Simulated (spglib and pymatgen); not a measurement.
# DyGePd2 in Pnma

Space group Pnma (No. 62); a = 7.3587 Å, b = 7.0681 Å, c = 5.5834 Å, α = β = γ = 90.00°

```csv
atom,site,symmetry,x,y,z
Dy,4c,.m.,0.0284,0.2500,0.6468
Ge,4c,.m.,0.3791,0.2500,0.3551
Pd,8d,1,0.1819,0.0517,0.0868
```

Q: List all atoms of the conventional cell.

A: 16 atoms, in fractional coordinates:

| atom | x | y | z |
|---|---|---|---|
| Dy | 0.0284 | 0.2500 | 0.6468 |
| Dy | 0.4716 | 0.7500 | 0.1468 |
| Dy | 0.5284 | 0.2500 | 0.8532 |
| Dy | 0.9716 | 0.7500 | 0.3532 |
| Ge | 0.1209 | 0.7500 | 0.8551 |
| Ge | 0.3791 | 0.2500 | 0.3551 |
| Ge | 0.6209 | 0.7500 | 0.6449 |
| Ge | 0.8791 | 0.2500 | 0.1449 |
| Pd | 0.1819 | 0.0517 | 0.0868 |
| Pd | 0.1819 | 0.4483 | 0.0868 |
| Pd | 0.3181 | 0.5517 | 0.5868 |
| Pd | 0.3181 | 0.9483 | 0.5868 |
| Pd | 0.6819 | 0.0517 | 0.4132 |
| Pd | 0.6819 | 0.4483 | 0.4132 |
| Pd | 0.8181 | 0.5517 | 0.9132 |
| Pd | 0.8181 | 0.9483 | 0.9132 |

Coordinates from mp-1106158 of the Materials Project (computed, not measured). Worked out with spglib and pymatgen to 0.01 Å.
